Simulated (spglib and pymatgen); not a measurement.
## CaBr2 in P4₂/mnm

Space group P4₂/mnm (No. 136); a = 6.808 Å, b = 6.808 Å, c = 4.380 Å, α = 90.00°, β = 90.00°, γ = 90.00°

```tsv
atom	site	symmetry	x	y	z
Ca	2a	m.mm	0.0000	0.0000	0.0000
Br	4f	m.2m	0.3023	0.3023	0.0000
```

Describe the stacking of atomic layers parallel to (001) and the surface mesh of an ideal cut.

Surface mesh 6.808 Å × 6.808 Å, angle 90.0°, area 46.35 Å². The stacking repeats (up to a lateral shift) every 4.380 Å. Layers (atoms within 0.1 Å grouped), per mesh:

| layer | height (Å) | atoms | formal charge | gap to next (Å) |
|---|---|---|---|---|
| 1 | 0.00 | Br2 Ca | 0 | 2.19 |
| 2 | 2.19 | Br2 Ca | 0 | 2.19 |

With formal charges Ca +2, Br -1: every layer is neutral, Tasker type I (non-polar).

The structure is the DFT-relaxed one (GGA, GGA+U or r2SCAN) of Materials Project entry mp-571166. Worked out with spglib and pymatgen to 0.01 Å.
